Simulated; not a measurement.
Input and output of a relaxation of the atoms for Sn (R-3m, 2 atoms in the cell).

Method of the run: PBE (plane waves, PAW).

The change in words: one atom moved by 0.15 angstrom; relax: default → atoms; relax.f_tol: default → 0.2 eV/Å. Reference geometry:
```
CELL_PARAMETERS angstrom
      0.00000     3.25423     3.25423
      3.25423     0.00000     3.25423
      3.25423     3.25423     0.00000
ATOMIC_POSITIONS crystal
  Sn 0.00000 0.00000 0.00000
  Sn 0.25000 0.25000 0.25000
```

Reference input (self-consistent single point, DFT, PBE, plane waves, default PAW files): basis.ecutwfc = 420 eV; kpoints.mp_grid.grid = 7 7 7; hamiltonian.xc = pbe; hamiltonian.pseudopotentials = {kind: paw} (the program's default PAW files); scf.occupations.method = fermi_dirac; scf.occupations.width = 0.02 eV. This run's input differs from it in these lines:

```diff
@@ -6,3 +6,3 @@
   atoms:
-    - { symbol: Sn, position: [0.000000, 0.000000, 0.000000] }
+    - { symbol: Sn, position: [0.013306, 0.013306, 0.013306] }
     - { symbol: Sn, position: [0.250000, 0.250000, 0.250000] }
@@ -21,2 +21,4 @@
     width: 0.02 eV
+relax:
+  f_tol: 0.2
 output:
```

Log, with long lists cut:

```
   [... SCF lines of the steps left out ...]
relax step   1: F+E_penalty+E_count = -12048.26823735 eV  Δ(F+E_penalty+E_count) = +0.000e0 eV  max|allowed force component| = 8.231e-1 eV/Å  Δτ_max = 0.0000 Å  (6 SCF iters, dr2 threshold 1.00e-4 eV, accepted)
relax step   2: F+E_penalty+E_count = -12048.25720878 eV  Δ(F+E_penalty+E_count) = +1.103e-2 eV  max|allowed force component| = 6.281e-1 eV/Å  Δτ_max = 0.1693 Å  (5 SCF iters, dr2 threshold 4.23e-5 eV, rejected (line search))
relax step   3: F+E_penalty+E_count = -12048.36932283 eV  Δ(F+E_penalty+E_count) = -1.011e-1 eV  max|allowed force component| = 3.629e-3 eV/Å  Δτ_max = 0.0746 Å  (5 SCF iters, accepted)
the relaxation is at rest under the 12 symmetry operations that the run kept from its start: a minimum is not shown …
Stability not checked: this state was not tested for a lower state beside it, because too few of the mixer's solves of this state at the end of the SCF gave a …
Free energy (F): -12048.369323 eV
Internal energy: -12048.368786 eV  (E = F + TS)
E sigma→0 (E₀):  -12048.369054 eV
Entropy (-TS):   -0.000537 eV (-0.268 meV/atom)
Fermi energy:    7.710007 eV
--- Forces (eV/Å), atoms counted from 1 ---
  atom   1  Sn    -0.00362880    -0.00362880    -0.00362880
   [... lines left out ...]
--- Relaxed structure (3 steps of the walk, 2 accepted, 0 SCFs on fresh bases) ---
  F+E_penalty+E_count = -12048.36932283 eV   max|allowed force component| = 3.629e-3 eV/Å
  atoms:
    - { symbol: Sn, position: [0.0066885545235969, 0.0066885545235969, 0.0066885545235969] }
    - { symbol: Sn, position: [0.2566174454764031, 0.2566174454764031, 0.2566174454764031] }
```

The run converged.  The full log also holds: “iter 4 did not close the SCF: its close was put off for the readings that it lacked (scf_convergence_deferred on its scf_iter line)”. The full log also holds: “iter 5 did not close the SCF: its close was put off for the readings that it lacked (scf_convergence_deferred on its scf_iter line)”.

Summary of the result:
```
Property                                                 Result
-----------------------------------------------  --------------
Free energy E − TS (on the zero of these files)  -12048.3693 eV
Fermi level (on the code's own zero)                    7.71 eV
Pressure                                               2.83 GPa
Largest force (vector length)                        0.006 eV/Å
Relaxation steps                                              3
```

The starting cell has typed, rounded lattice constants, without a prior relaxation at this level. Its lattice was rescaled by up to half a per cent. For this run, on top of that: one atom moved by 0.15 angstrom. The relaxation keeps the symmetry of its start, so its end need not be a minimum. The program's pressure includes its estimate of the finite-basis (Pulay) stress.

Keys are those of the program.
